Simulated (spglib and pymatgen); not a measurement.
Space group Fd-3m, origin choice 1 (No. 227); a = b = c = 7.7908 Å, α = β = γ = 90.00°

| atom | site | symmetry | x | y | z |
|---|---|---|---|---|---|
| Pr | 8b | -43m | 0.5000 | 0.5000 | 0.5000 |
| Pt | 16c | .-3m | 0.1250 | 0.1250 | 0.1250 |

The cell is strained by -3 % along [100]; perpendicular directions and fractional coordinates are kept.

Task: Give the symmetry of the changed crystal and its independent sites.

Result: Tetragonal, point group 4/mmm (order 16, from 48), Pearson symbol tI12. (No energy is implied.) Sites in one of the equivalent settings:

Space group I4₁/amd, origin choice 1 (No. 141); a = 5.509 Å, b = 5.509 Å, c = 7.557 Å, α = 90.00°, β = 90.00°, γ = 90.00°

| atom | site | symmetry | x | y | z |
|---|---|---|---|---|---|
| Pr | 4b | -4m2 | 0.0000 | 0.0000 | 0.5000 |
| Pt | 8c | .2/m. | 0.0000 | 0.2500 | 0.1250 |

The structure is the DFT-relaxed one (GGA, GGA+U or r2SCAN) of Materials Project entry mp-1061. Worked out with spglib and pymatgen to 0.01 Å.
